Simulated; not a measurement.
Space group Fm-3m (No. 225); a = b = c = 5.069 Å, α = β = γ = 90.00°

| atom | site | symmetry | x | y | z |
|---|---|---|---|---|---|
| P | 4a | m-3m | 0.0000 | 0.0000 | 0.0000 |
| Al | 4b | m-3m | 0.5000 | 0.5000 | 0.5000 |

Problem. Do the factor-group analysis of the Γ-point phonons.

Solution. Point group m-3m, 2 atoms in the primitive cell, 6 modes. Γ = 2T1u. Acoustic: T1u. IR active: T1u. Raman active: none. Silent: none. (Labels as in phonopy's character tables, standard setting.)

Relaxed structure: PBE, not spin-polarised, no dispersion term. This is a model phase: the elements were set into a structure type, and it need not exist. Analysis: spglib and pymatgen, 0.01 Å.
